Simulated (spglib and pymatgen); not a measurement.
An unreduced description of a crystal follows.

```xyz
20
Lattice="-6.0704 6.0750 6.6716 -1.7928 -5.2647 -4.4744 -3.6818 3.5271 8.7124" Properties=species:S:1:pos:R:3 pbc="T T T"
B     -4.8878     4.1703     6.3604
B     -7.1287     1.6807     3.4973
B     -7.7359     3.6789     9.0802
B     -6.1600     2.9445     6.3190
B     -5.7120     0.1695     4.7078
B     -5.4705    -0.9404     0.6620
B     -5.3911     1.4327     3.5316
B     -4.0053     2.1026     2.7461
B     -7.4496     0.4175     4.6734
B     -8.7866     1.6983     7.8373
B     -6.3168     1.7815     5.0506
B     -8.9696     3.4442     7.8535
B     -7.0426     5.0122     9.9333
B     -3.8711    -1.5941     0.3515
B     -6.5238     0.0686     3.1545
B     -7.3701     2.7905     7.5430
Gd    -3.6558     1.6380     5.7657
Gd    -1.3217    -0.5981     0.2422
Gd    -3.8187    -0.7616     2.9607
Gd    -2.9515    -3.4633    -1.4272
```

### Question
Determine the space group and list the independent atoms.

### Answer
Tetragonal, point group 4/mmm, Pearson symbol tP20; the primitive cell holds 20 atoms. Sites, in one of the equivalent choices of origin:

Space group P4/mbm (No. 127); a = 7.138 Å, b = 7.138 Å, c = 4.045 Å, α = 90.00°, β = 90.00°, γ = 90.00°

```json
[
 {"atom": "Gd", "site": "4g", "symmetry": "m.2m", "x": "0.1830", "y": "0.3170", "z": "0.0000"},
 {"atom": "B", "site": "4e", "symmetry": "4..", "x": "0.0000", "y": "0.0000", "z": "0.2034"},
 {"atom": "B", "site": "8j", "symmetry": "m..", "x": "0.1754", "y": "0.0385", "z": "0.5000"},
 {"atom": "B", "site": "4h", "symmetry": "m.2m", "x": "0.4125", "y": "0.0875", "z": "0.5000"}
]
```

Structure: Materials Project mp-1105563, relaxed with DFT. Worked out with spglib and pymatgen to 0.01 Å.
